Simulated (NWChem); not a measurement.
# C3H4ClF; SMILES C/C(F)=C\Cl

Computed with NWChem. Pople sets run with spherical d functions. Geometry: optimised at PBE0/def2-SVP. COSMO at M06-2X/6-31G*, default radii, gas-phase geometry; f = (ε − 1)/ε scales the surface charges.

```csv
row,f,electrostatic solvation energy (kcal/mol)
ε = 2.0,0.5000,-1.15
ε = 11.7,0.9145,withheld
ε = 37.5,0.9733,-2.34
ε = 46.7,0.9786,-2.35
ε = 78.4,0.9872,-2.38
```

### Question
Fit a straight line of the last column on the one before it, predict the withheld value, and compare with the run.

### Answer

1. Means of the 4 shown rows: x = 0.85978, y = -2.055. Slope Σ(x − x̄)(y − ȳ)/Σ(x − x̄)² = -0.4344/0.1727 = -2.516; intercept 0.108.
2. The shown rows scatter about the line by 0.003 (root mean square); the largest residual is 0.00, at ε = 78.4.
3. At x = 0.9145 (ε = 11.7; inside the shown range) the line gives -2.19.
4. The run gives -2.19, 0.00 from the line.
